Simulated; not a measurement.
CH3N, SMILES `C=N` (lower singlet) (charge 0, multiplicity 1). This singlet lies 3.00 eV below the relaxed triplet at the level composite: frozen-core CCSD(T) with HF/cc-pVQZ and the correlation energy extrapolated as X^-3 from cc-pVTZ and cc-pVQZ, plus CCSDT(Q) minus CCSD(T) in cc-pVDZ // B3LYP-D3(BJ)/def2-TZVP.

Z-matrix (Å, degrees):
```
C
N 1 1.2632
H 2 1.0217 1 111.31
H 1 1.0903 2 118.88 3 -179.97
H 1 1.0948 4 116.21 2 179.99
```
Charge 0, multiplicity 1.

Question: Give the natural occupations of the active orbitals, the CASSCF energy and the corrected energy for frozen-core fic-MRCISD+Q@CASSCF(12e,11o)/cc-pVTZ // B3LYP-D3(BJ)/def2-TZVP.

Answer: 
```yaml
natural_occupations: 1.99, 1.98, 1.98, 1.98, 1.97, 1.93, 0.07, 0.02, 0.02, 0.02, 0.02
CASSCF energy: -94.2096 Ha
corrected_energy: -94.4707 Ha
weight_of_the_reference: 0.938
```
